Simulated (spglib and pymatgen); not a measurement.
**LuAlPt in Pnma**

Space group Pnma (No. 62); a = 6.733 Å, b = 4.338 Å, c = 7.669 Å, α = β = γ = 90.00°

```csv
atom,site,symmetry,x,y,z
Lu,4c,.m.,0.0286,0.2500,0.3193
Al,4c,.m.,0.1436,0.2500,0.9375
Pt,4c,.m.,0.2326,0.7500,0.1188
```

**Question.** How many optical modes are there at Γ, of which symmetry, and which show in IR and Raman spectra?

**Answer.** Point group mmm, 12 atoms in the primitive cell, 36 modes. Γ = 6Ag + 3B1g + 6B2g + 3B3g + 3Au + 6B1u + 3B2u + 6B3u. Acoustic: B1u + B2u + B3u. IR active: 5B1u + 2B2u + 5B3u. Raman active: 6Ag + 3B1g + 6B2g + 3B3g. Silent: 3Au. (Labels as in phonopy's character tables, standard setting.)

Structure: Materials Project mp-1102691, relaxed with DFT. By spglib and pymatgen, symprec 0.01 Å.
